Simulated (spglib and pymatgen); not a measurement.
# K$_{2}$GeAs$_{2}$: one structure

Space group Ibam (No. 72); a = 7.0289 Å, b = 13.4132 Å, c = 6.5725 Å, α = β = γ = 90.00°

| atom | site | symmetry | x | y | z |
|---|---|---|---|---|---|
| K | 8j | ..m | 0.3338 | 0.3578 | 0.0000 |
| Ge | 4b | 222 | 0.0000 | 0.5000 | 0.2500 |
| As | 8j | ..m | 0.3280 | 0.1028 | 0.0000 |

Q: List the strongest reflections for Cu Kα radiation (λ = 1.54184 Å).

A: Simulated powder pattern, Cu Kα, λ = 1.54184 Å (kinematic, ideal powder, no thermal factors, no anomalous dispersion; the 30 strongest lines at most, above 1 %, up to 2θ = 90°):

```tsv
2θ (°)	d (Å)	I/Imax (%)	hkl
13.20	6.707	51	(020)
14.23	6.226	100	(110)
22.78	3.904	21	(121)
23.58	3.773	20	(130)
26.58	3.353	17	(040)
27.13	3.286	25	(002)
29.58	3.020	54	(211)
32.57	2.749	24	(141)
35.24	2.547	43	(231)
36.25	2.478	7.4	(132)
37.05	2.426	28	(240)
37.47	2.400	32	(202)
38.35	2.347	58	(042)
39.89	2.260	11	(222)
45.52	1.993	18	(152)
48.18	1.889	17	(312)
49.30	1.848	7.5	(062)
49.50	1.842	12	(213)
51.81	1.765	14	(350)
53.37	1.717	13	(233)
54.48	1.684	9.9	(411)
55.96	1.643	11	(004)
56.46	1.630	7.8	(271)
57.17	1.611	7.3	(172)
58.12	1.587	11	(431)
58.29	1.583	13	(181)
69.03	1.360	8.4	(244)
72.21	1.308	6.5	(183)
79.74	1.203	7.7	(354)
82.05	1.174	8.2	(392)
```

Coordinates from mp-8930 of the Materials Project (computed, not measured). Worked out with spglib and pymatgen to 0.01 Å.
